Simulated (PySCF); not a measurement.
p-xylylene (C₈H₈), SMILES C=c1ccc(=C)cc1. Geometry: PBE-D3(BJ)/def2-SVP.

Computed equilibrium geometry at PBE-D3(BJ)/def2-SVP (PySCF confirms it by a frequency run) as Cartesian coordinates in Å, and its point group:
point group D2h.
```xyz
16

C      0.0000     0.0000    -2.8216
C      0.0000     0.0000    -1.4530
C      0.0000    -1.2407    -0.6813
C      0.0000    -1.2407     0.6813
C      0.0000     0.0000     1.4530
C      0.0000     0.0000     2.8216
C      0.0000     1.2407     0.6813
C      0.0000     1.2407    -0.6813
H      0.0000    -0.9416    -3.3914
H      0.0000     0.9416    -3.3914
H      0.0000    -2.1920    -1.2366
H      0.0000    -2.1920     1.2366
H      0.0000     0.9416     3.3914
H      0.0000    -0.9416     3.3914
H      0.0000     2.1920     1.2366
H      0.0000     2.1920    -1.2366
```
